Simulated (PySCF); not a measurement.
Gas-phase reaction: (CH₃)₃SiH + 6 SiH₃ = 2 Si₂H₅ + 3 CH₃SiH₃

Computed with PySCF and rigid-rotor harmonic-oscillator thermochemistry at 1 bar. † marks an energy on the PBE0/def2-TZVP geometry and frequencies; other levels use their own. Open shells (unrestricted): SiH₃ (multiplicity 2), Si₂H₅ (multiplicity 2); the rest are closed-shell singlets. B3LYP is the form with VWN-RPA correlation. Si₂H₅: computed as isolated molecules; such fragments, hydroxides, amides, oligomers or adducts are transient or little studied in the gas. The harmonic model lacks anharmonicity and excited electronic states, which grow with temperature; levels with a mode under 35 cm⁻¹ are left out. Internal rotation in (CH₃)₃SiH, Si₂H₅, CH₃SiH₃ is treated as a harmonic vibration of one conformer, which makes the entropy rough.

ΔH° and ΔS° at 298 K: B3LYP/def2-TZVP† -616 kJ, -283 J/K; PBE/def2-SVP -629 kJ, -282 J/K; PBE0/def2-TZVP -631 kJ, -283 J/K; r2SCAN/def2-TZVP† -610 kJ, -283 J/K; LDA/def2-TZVP† -715 kJ, -283 J/K.

Problem. With the heat capacities included, give log10 K (1 bar) at 600, 800, 1200, 2000, 2500 K from B3LYP/def2-TZVP†, PBE/def2-SVP, PBE0/def2-TZVP, r2SCAN/def2-TZVP†, LDA/def2-TZVP†.

Solution. 
| T (K) | B3LYP/def2-TZVP† | PBE/def2-SVP | PBE0/def2-TZVP | r2SCAN/def2-TZVP† | LDA/def2-TZVP† |
|---|---|---|---|---|---|
| 600 | 38.8 | 40.1 | 40.2 | 38.3 | 47.5 |
| 800 | 25.5 | 26.5 | 26.5 | 25.1 | 32.0 |
| 1200 | 12.4 | 13.0 | 13.0 | 12.1 | 16.7 |
| 2000 | 2.1 | 2.5 | 2.5 | 2.0 | 4.7 |
| 2500 | -0.8 | -0.5 | -0.5 | -1.0 | 1.2 |
